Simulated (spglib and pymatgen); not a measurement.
Space group P2₁/c (No. 14); a = 6.956 Å, b = 13.220 Å, c = 6.674 Å, α = γ = 90.00°, β = 106.19°

| atom | site | symmetry | x | y | z |
|---|---|---|---|---|---|
| Cs | 4e | 1 | 0.2347 | 0.1206 | 0.1884 |
| H | 4e | 1 | 0.3215 | 0.7643 | 0.1418 |
| H | 4e | 1 | 0.6464 | 0.1460 | 0.0142 |
| H | 4e | 1 | 0.5156 | 0.3533 | 0.2685 |
| P | 4e | 1 | 0.2069 | 0.5238 | 0.1432 |
| P | 4e | 1 | 0.0007 | 0.3987 | 0.1111 |
| N | 4e | 1 | 0.5707 | 0.3071 | 0.3943 |

Q: Compute the powder pattern for Cu Kα radiation (λ = 1.54184 Å).

A: Simulated powder pattern, Cu Kα, λ = 1.54184 Å (kinematic, ideal powder, no thermal factors, no anomalous dispersion; the 30 strongest lines at most, above 1 %, up to 2θ = 90°):

```
2θ (°)  d (Å)  I/Imax (%)       hkl
------  -----  ----------  --------
13.25   6.680          16     (100)
13.40   6.610          14     (020)
14.86   5.962         100     (110)
17.62   5.035          16  (-1 1 1)
19.29   4.601          98     (021)
21.14   4.203          19  (-1 2 1)
22.76   3.907          56     (111)
24.20   3.678          47     (130)
24.51   3.631          17     (031)
26.01   3.425          41  (-1 3 1)
26.69   3.340          29     (200)
26.98   3.305          37     (040)
27.30   3.266          31  (-1 0 2)
27.84   3.205          17     (002)
28.14   3.171          41  (-1 1 2)
28.66   3.114          14     (012)
29.74   3.004          98  (-2 2 1)
29.80   2.998          44     (131)
32.90   2.723          20  (-2 0 2)
34.17   2.624          21  (-1 3 2)
34.24   2.619          21     (102)
34.61   2.592          20     (032)
36.26   2.477          33     (221)
36.55   2.458          18     (150)
37.83   2.378          19  (-1 5 1)
40.63   2.220          19     (151)
44.23   2.048          14  (-3 3 1)
50.20   1.817          14     (170)
50.26   1.815          17     (123)
52.57   1.741          16  (-3 5 1)
```

Structure: Materials Project mp-1194478, relaxed with DFT. By spglib and pymatgen, symprec 0.01 Å.
